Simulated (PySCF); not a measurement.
Gas-phase reaction: GeH₄ + 2 C₂HF + 2 CH₄ = GeH₂F₂ + 3 C₂H₄

Method: PySCF energies plus ideal-gas RRHO corrections (1 bar). † marks an energy on the PBE0/def2-TZVP geometry and frequencies; other levels use their own. CCSD(T) freezes the core. 6-31G* has spherical d functions here. All species are closed-shell singlets. Ge: all electrons, no relativistic terms. GeH₂F₂: computed as isolated molecules; such fragments, hydroxides, amides, oligomers or adducts are transient or little studied in the gas. CCSD(T) isn't extrapolated to the basis-set limit; its ΔH°(298 K) is -520.0 kJ in def2-SVP and -546.2 kJ in def2-TZVPP. The harmonic model lacks anharmonicity and excited electronic states, which grow with temperature; levels with a mode under 35 cm⁻¹ are left out.

ΔH° and ΔS° at 298 K: BLYP/def2-TZVP† -511 kJ, -114 J/K; CCSD(T)/def2-TZVPP† -546 kJ, -114 J/K; HF/6-31G* -537 kJ, -110 J/K; M06-2X/def2-TZVP† -556 kJ, -114 J/K.

**Question.** With the heat capacities included, give log10 K (1 bar) at 800, 1400, 1600, 1800, 2500 K from BLYP/def2-TZVP†, CCSD(T)/def2-TZVPP†, HF/6-31G*, M06-2X/def2-TZVP†.

**Answer.** 
| T (K) | BLYP/def2-TZVP† | CCSD(T)/def2-TZVPP† | HF/6-31G* | M06-2X/def2-TZVP† |
|---|---|---|---|---|
| 800 | 27.0 | 29.4 | 28.9 | 30.0 |
| 1400 | 12.6 | 13.9 | 13.7 | 14.3 |
| 1600 | 10.2 | 11.3 | 11.2 | 11.7 |
| 1800 | 8.3 | 9.3 | 9.2 | 9.6 |
| 2500 | 4.1 | 4.9 | 4.8 | 5.1 |
